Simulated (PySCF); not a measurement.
Species: chloro(trifluoro)silane, sum formula SiClF$_{3}$, charge 0, multiplicity 1. 
Coordinates optimised at B3LYP-D3(BJ)/def2-TZVP (unnamed code):
SMILES: F[Si](F)(F)Cl
```xyz
5

Si    -0.3309    -0.0011     0.0428
F     -0.9308     1.4154    -0.2804
F     -1.0035    -1.0564    -0.9085
F     -0.6909    -0.3680     1.5282
Cl     1.6623     0.0057    -0.2148
```

Dispersion corrections to the total energy (kcal/mol) from the dftd3 and dftd4 libraries through PySCF: D3(BJ) without and D4 with the three-body term, each with the damping fitted for the functional named.

| functional | D3(BJ) | D4 |
|---|---|---|
| B3LYP | -4.16 | -4.67 |
| BLYP | -5.03 | ___ |
| TPSS | -2.84 | -3.85 |
| BHLYP | ___ | -3.68 |
| HSE06 | -1.55 | -2.21 |
| revPBE | ___ | -8.50 |
| TPSSh | -2.62 | -3.46 |

Task: Some entries are withheld; supply them.

Result: 
- BLYP, D4: -6.38
- BHLYP, D3(BJ): -3.50
- revPBE, D3(BJ): -5.43
